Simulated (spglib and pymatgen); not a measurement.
ZrS: one structure

This cell was written in a non-standard basis with a shifted origin.

```
CELL_PARAMETERS angstrom
      0.00000     2.62351    -2.62351
      0.00000     2.62351     2.62351
      5.24702     5.24702     5.24702
ATOMIC_POSITIONS crystal
  S  0.69955 0.34424 0.36029
  S  0.19955 0.84424 0.86029
  Zr 0.69955 0.34424 0.86029
  Zr 0.19955 0.84424 0.36029
```

Q: Determine the space group and list the independent atoms.

A: Cubic, point group m-3m, Pearson symbol cF8, rock salt structure; the primitive cell holds 2 atoms. Sites, in one of the equivalent choices of origin:

Space group Fm-3m (No. 225); a = b = c = 5.2470 Å, α = β = γ = 90.00°

```
atom  site  symmetry       x       y       z
----  ----  --------  ------  ------  ------
Zr      4a      m-3m  0.0000  0.0000  0.0000
S       4b      m-3m  0.5000  0.5000  0.5000
```

Coordinates from mp-1925 of the Materials Project (computed, not measured). (spglib and pymatgen; tolerance 0.01 Å.)
